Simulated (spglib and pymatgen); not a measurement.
Input:

```xyz
24
Lattice="6.9282 0.0000 0.0000 0.0000 4.1965 0.0000 0.0000 0.0000 18.3260" Properties=species:S:1:pos:R:3 pbc="T T T"
Yb     2.3173     3.1474     7.6989
Yb     4.6109     1.0491    10.6270
Yb     1.1468     1.0491    16.8619
Yb     5.7814     3.1474     1.4641
Yb     2.1710     3.1474     3.6861
Yb     4.7572     1.0491    14.6399
Yb     1.2931     1.0491    12.8491
Yb     5.6351     3.1474     5.4769
Al     0.2538     3.1474    10.2860
Al     6.6744     1.0491     8.0400
Al     3.2103     1.0491     1.1230
Al     3.7179     3.1474    17.2030
Ge     1.7857     3.1474     0.6660
Ge     5.1425     1.0491    17.6600
Ge     1.6784     1.0491     9.8290
Ge     5.2498     3.1474     8.4970
Ge     0.0246     3.1474    14.9501
Ge     6.9036     1.0491     3.3758
Ge     3.4395     1.0491     5.7872
Ge     3.4887     3.1474    12.5388
Ge     2.5481     3.1474    14.8732
Ge     4.3801     1.0491     3.4528
Ge     0.9160     1.0491     5.7102
Ge     6.0122     3.1474    12.6158
```

Problem. What is the symmetry of this crystal? Give space group, standard cell and sites.

Solution. Orthorhombic, point group mmm, Pearson symbol oP24; the primitive cell holds 24 atoms. Sites, in one of the equivalent choices of origin:

Space group Pnma (No. 62); a = 6.9282 Å, b = 4.1965 Å, c = 18.3260 Å, α = β = γ = 90.00°

| atom | site | symmetry | x | y | z |
|---|---|---|---|---|---|
| Yb | 4c | .m. | 0.1655 | 0.2500 | 0.9201 |
| Yb | 4c | .m. | 0.1866 | 0.2500 | 0.7011 |
| Al | 4c | .m. | 0.4634 | 0.2500 | 0.0613 |
| Ge | 4c | .m. | 0.2423 | 0.2500 | 0.5363 |
| Ge | 4c | .m. | 0.4964 | 0.2500 | 0.3158 |
| Ge | 4c | .m. | 0.1322 | 0.2500 | 0.3116 |

The structure is the DFT-relaxed one (GGA, GGA+U or r2SCAN) of Materials Project entry mp-864676. Worked out with spglib and pymatgen to 0.01 Å.
